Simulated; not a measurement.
Cl$_{3}$Gd (SMILES [Cl][Gd]([Cl])[Cl]), multiplicity 8, geometry from GFN2-xTB (such geometries of metal compounds can be far from the true shape) (core potentials on Gd). Base run: the program with BLYP/def2-SV(P).

The input:
Input for the program:
```yaml
crystal:
  periodic: [false, false, false]
  atoms:
    - {symbol: Gd, position_ang: [0.28229542, -0.04901644, -0.05476300]}
    - {symbol: Cl, position_ang: [2.69267389, -0.56285466, -0.58782680]}
    - {symbol: Cl, position_ang: [-1.79896448, -0.35027554, 1.45095180]}
    - {symbol: Cl, position_ang: [-1.95646863, 1.09766270, -0.65695841]}
basis:
  gaussian:
    orbitals: def2-SV_P_.json
hamiltonian:
  xc: blyp
magnetization: {spin_polarized: true, initial_magnetization: 7}
```
The basis file holds def2-SV(P) in the JSON format of the Basis Set Exchange.

Each row names what was changed in the base input (with any setting that the change needs).

```csv
change,E (Eh),<S^2>,core-seconds (rough)
base,-2145.84040,15.761,60
functional = BHLYP,-2145.60111,15.764,10
functional = blyp; dispersion = d4,-2145.84995,15.761,50
functional = pbe; dispersion = d3bjatm,-2145.38490,15.762,50
functional = hf,-2141.68505,15.766,20
functional = pbe,-2145.38009,15.762,50
functional = blyp; dispersion = d3bjatm,-2145.85251,15.761,60
functional = cam_b3lyp,-2145.89010,15.762,20
functional = r2scan,-2145.74248,15.774,100
functional = revpbe,-2145.75368,15.762,60
functional = wB97X,-2145.95810,15.760,30
functional = lc_wpbe,-2145.56139,15.759,10
functional = SVWN5,-2140.85777,15.762,30
```

Total energies compare only within one method and basis.
